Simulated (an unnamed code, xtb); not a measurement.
Breaking a bond: SiH, doublet.

Computed with: UKS-PBE0 = unrestricted PBE0/cc-pVDZ in the unnamed code; MRCISD+Q = FIC MRCISD+Q on CASSCF(5,5)/cc-pVDZ, frozen core (unnamed code); GFN1-xTB (xtb); ROCCSDT = CCSDT on ROHF/cc-pVDZ, frozen core (unnamed code).

Energies are in kcal/mol, each relative to the lowest point of its own curve near equilibrium.

```csv
R / Å,UKS-PBE0,MRCISD+Q,GFN1-xTB,ROCCSDT
1.15,48.7,47.6,44.8,47.7
1.23,27.1,26.2,___,26.3
1.28,17.8,17.0,13.2,17.0
1.38,5.9,5.5,___,5.5
1.46,1.4,1.2,0.5,1.2
1.48,___,0.7,0.2,0.7
1.53,0.0,0.0,0.0,0.0
1.57,0.0,0.1,0.4,0.1
1.63,1.0,1.1,1.6,1.1
1.69,2.7,3.0,___,3.0
1.79,7.0,7.3,8.0,7.3
1.93,14.7,14.7,15.3,14.7
2.11,25.8,25.0,25.3,25.1
2.31,38.3,35.8,37.0,35.9
2.51,49.2,44.9,49.1,45.1
2.73,57.5,52.6,62.2,53.0
3.05,64.1,59.6,79.3,—
3.43,67.5,63.5,94.7,—
3.81,68.8,65.0,___,—
4.13,69.2,65.5,___,—
4.63,69.5,66.2,112.5,—
5.37,69.6,—,—,—
6.08,69.6,—,—,—
```

Task: Some entries are withheld; supply them.

Result: 
- 1.23, GFN1-xTB: 22.0
- 1.38, GFN1-xTB: 3.5
- 1.48, UKS-PBE0: 0.8
- 1.69, GFN1-xTB: 3.6
- 3.81, GFN1-xTB: 104.5
- 4.13, GFN1-xTB: 109.3

A dash means that the run gave no value there, or that the column was ended at a point which the program doubted or which failed a test of continuity chosen for this set; such a test can also cut sound points.

The unrestricted determinant behind UKS-PBE0 is spin-contaminated at 2.51 to 6.08 Å (<S²> up to 1.8, against 0.75 for a pure doublet). The T1 diagnostic of CCSD on the restricted reference of ROCCSDT exceeds 0.045 at 2.51 to 2.73 Å.
